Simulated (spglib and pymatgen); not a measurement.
```
CELL_PARAMETERS angstrom
     -2.11873     2.11873     7.23926
      2.11873    -2.11873     7.23926
      2.11873     2.11873    -7.23926
ATOMIC_POSITIONS crystal
  Pr 0.24881 0.74881 0.50000
  Pr 0.49881 0.49881 0.00000
  Si 0.66846 0.16846 0.50000
  Si 0.91846 0.91846 0.00000
  Pt 0.83672 0.33672 0.50000
  Pt 0.08672 0.08672 0.00000
```

Problem. Give the reciprocal lattice vectors (with 2π) and the volume of the Brillouin zone.

Solution. rows in 1/Å:
```
0.0000  1.4828  0.4340
1.4828  0.0000  0.4340
1.4828  1.4828  0.0000
```

Zone volume 1.908 Å⁻³.

Problem. Reduce the Γ-centred 14×14×14 Monkhorst–Pack mesh by symmetry and time reversal: how many points are left?

Solution. 244 of 2744.

Problem. Which high-symmetry points and path would a band plot use?

Solution. One answer among several that fit: the path of Hinuma et al. (seekpath, lattice type tI2): Γ–X, X–P, P–N, N–Γ, Γ–M, M–S, S_0–Γ, X–R, G–M.

| point | k1 | k2 | k3 |
|---|---|---|---|
| Γ | 0.0000 | 0.0000 | 0.0000 |
| X | 0.0000 | 0.0000 | 0.5000 |
| P | 0.2500 | 0.2500 | 0.2500 |
| N | 0.0000 | 0.5000 | 0.0000 |
| M | 0.5000 | 0.5000 | -0.5000 |
| S | 0.2714 | 0.7286 | -0.2714 |
| S_0 | -0.2714 | 0.2714 | 0.2714 |
| R | -0.0428 | 0.0428 | 0.5000 |
| G | 0.5000 | 0.5000 | -0.0428 |

Coordinates from mp-1080386 of the Materials Project (computed, not measured). Analysis: spglib and pymatgen, 0.01 Å.
